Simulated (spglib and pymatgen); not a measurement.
Simulated powder pattern, Cu Kα, λ = 1.54184 Å (kinematic, ideal powder, no thermal factors, no anomalous dispersion; the 14 strongest lines at most, above 1 %, up to 2θ = 90°):

```csv
2θ (°),I/Imax (%)
25.54,100
26.24,59
26.70,73
26.96,71
27.10,27
30.75,30
31.68,40
33.84,30
36.60,22
37.97,65
44.49,37
46.77,24
52.00,30
52.79,22
```

Question: Pick the candidate that matches the pattern.
(A) Ce3S3N, Pnma (No. 62), a = 12.1029 Å, b = 4.0842 Å, c = 13.0352 Å, α = β = γ = 90.00°
(B) Pr3S3N, Pnma (No. 62), a = 12.3106 Å, b = 4.0729 Å, c = 13.2303 Å, α = β = γ = 90.00°
(C) Pr(ErS2)3, P2₁/m (No. 11), a = 11.0086 Å, b = 3.9617 Å, c = 11.2706 Å, α = γ = 90.00°, β = 108.87°
(D) PrPS, Pnma (No. 62), a = 5.6336 Å, b = 5.5601 Å, c = 17.2946 Å, α = β = γ = 90.00°

Answer: B, Pr3S3N, Pnma (No. 62), a = 12.3106 Å, b = 4.0729 Å, c = 13.2303 Å, α = β = γ = 90.00°

Other candidates: Pr(ErS2)3, DFT-relaxed, Materials Project mp-1105696; Ce3S3N, DFT-relaxed, Materials Project mp-543033; PrPS, DFT-relaxed, Materials Project mp-1190998.

Coordinates from mp-558940 of the Materials Project (computed, not measured). By spglib and pymatgen, symprec 0.01 Å.
